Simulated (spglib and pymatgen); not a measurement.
**K₂FeP₂H₃(O₄F)₂: a form to analyse**

```
K2FeP2H3(O4F)2
1.0
    4.85779     0.00000     0.00000
    0.00000     8.45455     0.00000
   -0.71171     0.00000    11.01375
K Fe H P O F
4 2 6 4 16 4
Direct
  0.51000   0.39750   0.57980
  0.49000   0.89750   0.42020
  0.49710   0.60530   0.91720
  0.50290   0.10530   0.08280
  0.49920   0.49810   0.25030
  0.50080   0.99810   0.74970
  0.94700   0.84340   0.98000
  0.05300   0.34340   0.02000
  0.04940   0.15740   0.51920
  0.95060   0.65740   0.48080
  0.98110   0.98660   0.24700
  0.01890   0.48660   0.75300
  0.98290   0.73730   0.16460
  0.01710   0.23730   0.83540
  0.01610   0.25660   0.33280
  0.98390   0.75660   0.66720
  0.76260   0.61010   0.14200
  0.23740   0.11010   0.85800
  0.23680   0.38570   0.35460
  0.76320   0.88570   0.64540
  0.09150   0.79140   0.03680
  0.90850   0.29140   0.96320
  0.90670   0.21060   0.46310
  0.09330   0.71060   0.53690
  0.24200   0.68990   0.24140
  0.75800   0.18990   0.75860
  0.75520   0.30960   0.25800
  0.24480   0.80960   0.74200
  0.84220   0.88560   0.22060
  0.15780   0.38560   0.77940
  0.14320   0.10700   0.27840
  0.85680   0.60700   0.72160
  0.31820   0.40880   0.09830
  0.68180   0.90880   0.90170
  0.67770   0.59290   0.39960
  0.32230   0.09290   0.60040
```

Problem. Reduce this cell to its standard setting and name the space group.

Solution. Monoclinic, point group 2, Pearson symbol mP36; the primitive cell holds 36 atoms. Sites, in one of the equivalent choices of origin:

Space group P2₁ (No. 4); a = 4.858 Å, b = 8.455 Å, c = 11.037 Å, α = 90.00°, β = 93.70°, γ = 90.00°

```json
[
 {"atom": "K", "site": "2a", "symmetry": "1", "x": "0.5100", "y": "0.3975", "z": "0.5798"},
 {"atom": "K", "site": "2a", "symmetry": "1", "x": "0.5029", "y": "0.1053", "z": "0.0828"},
 {"atom": "Fe", "site": "2a", "symmetry": "1", "x": "0.4992", "y": "0.4981", "z": "0.2503"},
 {"atom": "H", "site": "2a", "symmetry": "1", "x": "0.0530", "y": "0.3434", "z": "0.0200"},
 {"atom": "H", "site": "2a", "symmetry": "1", "x": "0.0494", "y": "0.1574", "z": "0.5192"},
 {"atom": "H", "site": "2a", "symmetry": "1", "x": "0.0189", "y": "0.4866", "z": "0.7530"},
 {"atom": "P", "site": "2a", "symmetry": "1", "x": "0.0171", "y": "0.2373", "z": "0.8354"},
 {"atom": "P", "site": "2a", "symmetry": "1", "x": "0.0161", "y": "0.2566", "z": "0.3328"},
 {"atom": "O", "site": "2a", "symmetry": "1", "x": "0.2374", "y": "0.1101", "z": "0.8580"},
 {"atom": "O", "site": "2a", "symmetry": "1", "x": "0.2368", "y": "0.3857", "z": "0.3546"},
 {"atom": "O", "site": "2a", "symmetry": "1", "x": "0.0915", "y": "0.7914", "z": "0.0368"},
 {"atom": "O", "site": "2a", "symmetry": "1", "x": "0.0933", "y": "0.7106", "z": "0.5369"},
 {"atom": "O", "site": "2a", "symmetry": "1", "x": "0.2420", "y": "0.6899", "z": "0.2414"},
 {"atom": "O", "site": "2a", "symmetry": "1", "x": "0.7552", "y": "0.3096", "z": "0.2580"},
 {"atom": "O", "site": "2a", "symmetry": "1", "x": "0.1578", "y": "0.3856", "z": "0.7794"},
 {"atom": "O", "site": "2a", "symmetry": "1", "x": "0.1432", "y": "0.1070", "z": "0.2784"},
 {"atom": "F", "site": "2a", "symmetry": "1", "x": "0.3182", "y": "0.4088", "z": "0.0983"},
 {"atom": "F", "site": "2a", "symmetry": "1", "x": "0.3223", "y": "0.0929", "z": "0.6004"}
]
```

Structure: Materials Project mp-1224019, relaxed with DFT. Analysis: spglib and pymatgen, 0.01 Å.
